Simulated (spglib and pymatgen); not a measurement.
Simulated powder pattern, Cu Kα, λ = 1.54184 Å (kinematic, ideal powder, no thermal factors, no anomalous dispersion; the 14 strongest lines at most, above 1 %, up to 2θ = 90°):

```tsv
2θ (°)	I/Imax (%)
19.39	22
28.42	17
32.43	26
34.64	100
35.34	64
36.04	66
39.36	20
41.87	55
42.46	21
44.23	23
44.81	32
49.25	18
62.53	17
68.33	22
```

Q: To which candidate does the pattern belong?
A. Lu5(Ge5Ir2)2, P4/mbm (No. 127), a = b = 12.9781 Å, c = 4.2947 Å, α = β = γ = 90.00°
B. Dy5(Ge5Ir2)2, P4/mbm (No. 127), a = b = 12.9511 Å, c = 4.3153 Å, α = β = γ = 90.00°
C. Ce5Ge2Ir, Pnma (No. 62), a = 11.8841 Å, b = 8.7032 Å, c = 7.9911 Å, α = β = γ = 90.00°
D. Dy5P12Ir19, P-62m (No. 189), a = b = 12.6392 Å, c = 3.9628 Å, α = β = 90.00°, γ = 120.00°

A: B, Dy5(Ge5Ir2)2, P4/mbm (No. 127), a = b = 12.9511 Å, c = 4.3153 Å, α = β = γ = 90.00°

Other candidates: Lu5(Ge5Ir2)2, DFT-relaxed, Materials Project mp-1196530; Ce5Ge2Ir, DFT-relaxed, Materials Project mp-1214716; Dy5P12Ir19, DFT-relaxed, Materials Project mp-1225469.

Coordinates from mp-1197115 of the Materials Project (computed, not measured). (spglib and pymatgen; tolerance 0.01 Å.)
